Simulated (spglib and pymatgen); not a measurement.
Total pair distribution g(r) of the ideal crystal, all pairs weighted alike, broadened by a Gaussian of σ = 0.08 Å:

```tsv
r (Å)	g(r)
2.5	0.00
2.6	0.05
2.7	0.59
2.8	1.66
2.9	2.09
3.0	3.07
3.1	4.45
3.2	3.07
3.3	0.53
3.4	0.15
3.5	1.21
3.6	2.79
3.7	2.12
3.8	1.16
3.9	0.52
4.0	0.16
4.1	0.33
4.2	0.24
4.3	0.08
4.4	0.36
4.5	0.57
4.6	0.22
4.7	0.27
4.8	0.52
4.9	0.33
5.0	0.83
5.1	1.41
5.2	1.10
5.3	0.83
5.4	0.42
5.5	1.24
5.6	2.44
5.7	2.35
5.8	2.43
5.9	2.35
6.0	1.44
```

Task: Which structure gives this pair distribution?
(A) Zr5CuSb3, P6₃/mcm (No. 193), a = b = 8.6096 Å, c = 5.8322 Å, α = β = 90.00°, γ = 120.00°
(B) Zr2InAu2, P4₂/mnm (No. 136), a = b = 7.5770 Å, c = 7.0912 Å, α = β = γ = 90.00°
(C) Zr5In3Cu, P6₃/mcm (No. 193), a = b = 8.8393 Å, c = 5.9754 Å, α = β = 90.00°, γ = 120.00°

Result: C, Zr5In3Cu, P6₃/mcm (No. 193), a = b = 8.8393 Å, c = 5.9754 Å, α = β = 90.00°, γ = 120.00°

Other candidates: Zr5CuSb3, DFT-relaxed, Materials Project mp-1188208; Zr2InAu2, DFT-relaxed, Materials Project mp-1207424.

The structure is the DFT-relaxed one (GGA, GGA+U or r2SCAN) of Materials Project entry mp-1189765. (spglib and pymatgen; tolerance 0.01 Å.)
